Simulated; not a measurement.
Checking a run of the unnamed code on BeO (P6_3mc, 12 atoms in the cell). The aim is a self-consistent single point with DFT, LDA (PW92), plane waves, PAW files made with PBE.

Cell that was meant: a = 2.6827 Å, b = 2.6827 Å, c = 13.1637 Å, α = 90.00°, β = 90.00°, γ = 120.00°.

Part of the input:

Input for a build of the unnamed code from before 0.2:
```yaml
    - { symbol: O, position_ang: [-0.00000167, 1.54883944, 2.73608232] }
    - { symbol: O, position_ang: [1.34133467, 0.77441856, 0.54629500] }
    - { symbol: O, position_ang: [-0.00000167, 1.54883944, 7.12816250] }
basis:
  ecutwfc: 30
kpoints:
  mp_grid: { grid: [14, 14, 3] }
hamiltonian:
```

Output, abridged:

```
   [... lines left out ...]
PAW frozen core: O, regenerated for the run's functional, and the local potential with it
Initial density: superposition of atomic densities (chi_scale 0.1, normalization cell, long waves kept (reshape's long-wave potential 0.00 eV rms))
Initial wavefunctions: pseudopotential atomic-orbital guess
Eigensolver: davidson
Functional: x = slater, c = lda
SCF iter   1: F=—  HF=-3365.558826 eV  |F-HF|=—  |Δ(HF+E_count)|=         —  Δρ=9.21e-1  dr2=5.72e2  ethr=3.10e-3  ⟨swp⟩=1.0  Hψ=1466  notcnv=0
all-band conjugate gradients solve this SCF's bands
preconditioner: auto → LDOS
SCF iter   2: F=—  HF=-2919.959059 eV  |F-HF|=—  |Δ(HF+E_count)|=    4.46e2  Δρ=3.98e-2  dr2=2.20e0  ethr=3.10e-3  ⟨swp⟩=1.2  Hψ=1667  notcnv=0
   [... lines left out ...]
SCF iter   9: F=-2918.821150 eV  HF=-2918.821150 eV  |F-HF|=1.98e-9  |Δ(HF+E_count)|=   4.22e-7  Δρ=1.98e-6  dr2=3.13e-9  ethr=2.08e-10  ⟨swp⟩=3.6  Hψ=3832  notcnv=0
the bands leave out some 4.901e-1 electrons a cell, over the threshold 1e-3 (scf.eigensolver.empty_state_threshold) …
scf.n_bands, left out: 25 bands are too few, as the levels above may hold too much charge (the free energy left out is about 4.0e0 eV a cell) …
SCF 1 converged in 9 iterations: F = -2918.821150 eV  dr2 = 3.13e-9
Free energy (F): -2918.821150 eV
Internal energy: -2918.796875 eV  (E = F + TS)
E sigma→0 (E₀):  -2918.809012 eV
Entropy (-TS):   -0.024275 eV (-2.023 meV/atom)
Fermi energy:    23.106606 eV
--- Forces (eV/Å), atoms counted from 1 ---
  atom   1  Be     0.00000000    -0.00000000    -0.38485464
  atom   2  Be    -0.00000000     0.00000000    -0.38485464
  atom   3  Be    -0.00000000     0.00000000    -0.68442960
  atom   4  Be     0.00000000    -0.00000000    -0.68442960
  atom   5  Be     0.00000000    -0.00000000     0.10189718
  atom   6  Be    -0.00000000     0.00000000     0.10189718
  atom   7  O     -0.00000000     0.00000000    -0.88862275
   [... lines left out ...]
--- Stress (GPa, compression-positive) ---
     -474.179281      -0.000000      -0.000000
        0.000000    -474.179281      -0.000000
       -0.000000      -0.000000    -478.770733
  P = ⅓ Tr σ = -475.7098 GPa (-4757.098 kbar)
  The stress holds no Pulay correction (an occupied level lies too near the plane-wave cutoff): it is that at fixed plane waves, as pw.x and ABINIT print it
```

**Question.** Is anything amiss in this input, and did it matter?

**Answer.** The run is not sound. The fault is this: a cutoff meant in Ry typed as a bare number, read as eV. A bare number is read in the key's own unit, and eV, Ry (13.6 eV) and Ha (27.2 eV) lie far apart, so the setting ends up far from the one that was meant. To fix it, convert the value to the unit that the key expects. The run converged in 9 iterations without an error; against the sound input the free energy goes up by 80.1 eV/atom, the pressure goes from -6.18 to -475.7 GPa, the largest force goes from 0.082 to 1.300 eV/Å and no clean gap remains on the mesh (levels overlap or are partly filled), against 7.29 eV before.

The sound input it was made from differs as follows (other fixes are possible):
```diff
-basis:
-  ecutwfc: 30
```

With that input, the run converged in 7 iterations: free energy E − TS (on the zero of these files) -3880.5031 eV; top of the valence band (on the code's own zero) 5.64 eV; gap on the k-point mesh 7.29 eV; pressure -6.18 GPa; largest force (vector length) 0.082 eV/Å (DFT, LDA (PW92), plane waves, PAW files made with PBE).

On the sound input: the starting cell was generated: these elements placed on a structure prototype, without a prior relaxation; it need not be a known phase or ordering of this composition. Its lattice was rescaled by a random factor within 2.5 % of one. With a pressure of about -6 GPa the cell is away from its equilibrium volume at this level. The unnamed code's pressure includes its estimate of the finite-basis (Pulay) stress. Without the estimate this run gives -6.91 GPa.
